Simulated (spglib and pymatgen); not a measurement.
Space group I-4m2 (No. 119); a = b = 4.342 Å, c = 14.290 Å, α = β = γ = 90.00°

```csv
atom,site,symmetry,x,y,z
K,2a,-4m2,0.0000,0.0000,0.0000
Mn,2c,-4m2,0.0000,0.5000,0.2500
Te,4e,2mm.,0.0000,0.0000,0.3555
```

List all atoms of the conventional cell.

8 atoms, in fractional coordinates:

| atom | x | y | z |
|---|---|---|---|
| K | 0.0000 | 0.0000 | 0.0000 |
| K | 0.5000 | 0.5000 | 0.5000 |
| Mn | 0.0000 | 0.5000 | 0.2500 |
| Mn | 0.5000 | 0.0000 | 0.7500 |
| Te | 0.0000 | 0.0000 | 0.3555 |
| Te | 0.0000 | 0.0000 | 0.6445 |
| Te | 0.5000 | 0.5000 | 0.1445 |
| Te | 0.5000 | 0.5000 | 0.8555 |

Structure: Materials Project mp-10286, relaxed with DFT. Worked out with spglib and pymatgen to 0.01 Å.
